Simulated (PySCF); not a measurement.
Gas-phase reaction: SnH3Cl + 2 SnCl2 = SnHCl3 + 2 SnHCl

Energies from PySCF, thermal terms from the rigid-rotor harmonic-oscillator model, ideal gas at 1 bar. † marks an energy on the PBE0/def2-TZVP geometry and frequencies. CCSD(T) freezes the core. All species are closed-shell singlets. B3LYP is the form with VWN-RPA correlation. Sn: scalar-relativistic def2 core potential, no spin-orbit coupling. SnH3Cl, SnHCl3, SnHCl: computed as isolated molecules; such fragments, hydroxides, amides, oligomers or adducts are transient or little studied in the gas. CCSD(T) isn't extrapolated to the basis-set limit.

LDA/def2-TZVP† gives ΔH°(298 K) = 149 kJ.

Problem. What do PBE/def2-TZVP†, CCSD(T)/def2-TZVPP†, B3LYP/def2-TZVP† give?

Solution. PBE/def2-TZVP†: 145 kJ; CCSD(T)/def2-TZVPP†: 129 kJ; B3LYP/def2-TZVP†: 143 kJ. For scale, ΔH°(298 K) is 149 kJ at this level, 132 kJ at ωB97M-V/def2-TZVP†, and runs from 117 to 149 kJ over the 18 levels computed.
